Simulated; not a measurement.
## Quick settings and what they miss: Mg2TeS (P1, 4 atoms in the cell)

Self-consistent single point.

```
CELL_PARAMETERS angstrom
      2.15477     1.24406     7.08151
     -2.15477     1.24406     7.08151
      0.00000    -2.48811     7.08151
ATOMIC_POSITIONS crystal
  Mg 0.99519 0.99820 0.98826
  Mg 0.50667 0.50128 0.52307
  Te 0.13286 0.10925 0.11859
  S  0.61525 0.64125 0.62005
```

Method: PBEsol, harder PAW files (source: dft) made with PBE (plane waves).

Base settings: basis.ecutwfc = 640 eV; kpoints.mp_grid.grid = 6 6 6; hamiltonian.xc = pbesol; hamiltonian.pseudopotentials = {kind: paw, source: dft}; scf.occupations.method = gaussian; scf.occupations.width = 0.05 eV.

Tight run (finer mesh or higher cutoff; not a proven limit): basis.ecutwfc: 640 eV → 895 eV; kpoints.mp_grid.grid: 6 6 6 → 9 9 9; scf.convergence.dr2_threshold: default (1e-07 eV) → 1e-09 eV. It gave top of the valence band (on the code's own zero) 4.70 eV; gap on the k-point mesh 1.39 eV; pressure -1.23 GPa; largest force (vector length) 0.642 eV/Å.

Quick runs, as changes from the base:
- A: the base itself
- B: basis.ecutwfc: 640 eV → 385 eV; kpoints.mp_grid.grid: 6 6 6 → 1 1 1; kpoints.mp_grid.shift: default → 0.5 0.5 0.5
- C: basis.ecutwfc: 640 eV → 450 eV; kpoints.mp_grid.grid: 6 6 6 → 8 8 8; scf.occupations.method: gaussian → cold; scf.occupations.width: 0.05 eV → 0.272 eV; width narrowed by the program to 0.2110 eV
- D: basis.ecutwfc: 640 eV → 385 eV; kpoints.mp_grid.grid: 6 6 6 → 3 3 3; scf.occupations.method: gaussian → methfessel_paxton; scf.occupations.width: 0.05 eV → 0.136 eV; kpoints.mp_grid.shift: default → 0.5 0.5 0.5
- E: basis.ecutwfc: 640 eV → 320 eV; kpoints.mp_grid.grid: 6 6 6 → 4 4 4
- F: basis.ecutwfc: 640 eV → 320 eV; kpoints.mp_grid.grid: 6 6 6 → 2 2 2; scf.occupations.method: gaussian → cold; scf.occupations.width: 0.05 eV → 0.2 eV; scf.convergence.dr2_threshold: default (1e-07 eV) → 0.001 eV; width narrowed by the program to 0.1720 eV…
- G: kpoints.mp_grid.grid: 6 6 6 → 2 2 2; hamiltonian.xc: pbesol → b3lyp [B3LYP]
- H: kpoints.mp_grid.grid: 6 6 6 → 2 2 2; hamiltonian.xc: pbesol → hse06 [HSE06]

Dashes: time of B, D, E, F, under 30 s; energy of G, H, another energy zero; count of G, H, another kind of functional, whose work the count does not hold.

Gaps are read on each run's own mesh, which may miss the band edges.

† marks runs with another functional, U, potentials or spin treatment: their distance from the tight run is not a convergence error alone.

The count of work is k-points × plane waves × bands × iterations; it is no time. Core times come from one kind of shared machine and are given to one figure; runs under 30 s give none.

Pressures in the table are the program's without its Pulay estimate, at a fixed set of plane waves; the tight run's value above holds the estimate.

The starting cell comes from a database of computed structures (which also holds hypothetical and non-ambient phases and stackings), without a prior relaxation at this level. Its atoms were displaced at random from the sites of space group no. 160. Spin-orbit coupling is off.

```
run  energy less tight (meV/atom)  pressure less tight (GPa)  largest miss in a force vector (eV/Å)  gap on the mesh less tight (eV)  count of work / tight  core time / tight (rough)
---  ----------------------------  -------------------------  -------------------------------------  -------------------------------  ---------------------  -------------------------
A                             0.8                       0.01                                  0.001                           -0.001                   0.15                        0.2
B                          2705.5                     -26.34                                  0.291                            1.418                0.00061                          –
C                           152.4                      -7.86                                  0.004                            0.001                   0.25                        0.3
D                           964.9                     -34.57                                  0.023                            0.337                 0.0085                          –
E                          4618.4                    -131.48                                  0.107                            0.006                  0.017                          –
F                          4728.8                    -127.27                                  0.126                           -0.051                 0.0037                          –
G†                              –                       3.07                                  0.098                            1.424                      –                        0.3
H†                              –                       2.04                                  0.057                            0.999                      –                        0.3
```

Among the runs at the tight run's level, the energy misses run from 0.8 to 4728.8 meV/atom.

Keys are those of the program.
